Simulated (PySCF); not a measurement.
Al(AsH2)(F)(Me) (CH5AlAsF), SMILES [F][Al]([AsH2])[CH3].

The structure is a stationary point at B3LYP-D3(BJ)/def2-SVP. The structure was generated by enumeration; whether it is a known compound was not checked.

Two levels are set side by side: PBE/def2-TZVP (PySCF) and ωB97X/def2-TZVP (PySCF). Same geometry, gas phase. Differences are taken from unrounded values.

```
quantity                     ωB97X
---------------------------  -----
orbital gap (eV)             10.45
highest occupied level (eV)  -9.41
lowest empty level (eV)       1.04
dipole moment (D)             1.81
mean polarisability (bohr³)   69.2
```

What does PBE give, and how far is it from ωB97X? (Estimate from the structure and the level; the computed values follow.)


```tsv
quantity	PBE	PBE minus ωB97X
orbital gap (eV)	4.55	-5.90
highest occupied level (eV)	-6.17	3.24
lowest empty level (eV)	-1.62	-2.66
dipole moment (D)	1.75	-0.06
mean polarisability (bohr³)	73.2	3.9
```

PBE's occupied levels lie high since its potential decays too fast outside the molecule; exact exchange lowers them and widens the gap. Loosely held outer electrons make PBE densities more polarisable. Differences between two approximate levels are no errors against the true value.

Rough cost on one machine, each run with all the roots and properties that it gave: ωB97X against PBE within a factor of 2.
